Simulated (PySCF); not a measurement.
These are B3LYP-D3(BJ)/def2-TZVP // r2SCAN-D4/def2-SVP run with PySCF 2.14.0 values and carry that method's errors. Isolated molecules, 0 K electronic values unless said otherwise. One relaxed conformer stands for a flexible species; it need not be the lowest. B3LYP has the VWN-RPA correlation part, as in Gaussian. 

Reference species: [Nb(F)3(OH)2] (neutral, multiplicity 1).

```yaml
coordination_number: 5
HOMO: -10.00 eV
mean_distance_from_the_central_atom_to_its_bonded_neighbours: 1.875 Å
HOMO–LUMO gap: 7.20 eV
```

Changed species: [Nb(OH)5] (5 of 5 F replaced by OH; the reference has 2 of 5 F replaced by OH).

Problem. What does the change do to the coordination number, HOMO, mean distance from the central atom to its bonded neighbours and HOMO–LUMO gap?

Solution. the coordination number is nearly the same; the HOMO increases by 1.67 eV, to -8.33 eV; the mean distance from the central atom to its bonded neighbours increases by 0.043 Å, to 1.918 Å; the HOMO–LUMO gap drops by 0.75 eV, to 6.45 eV.
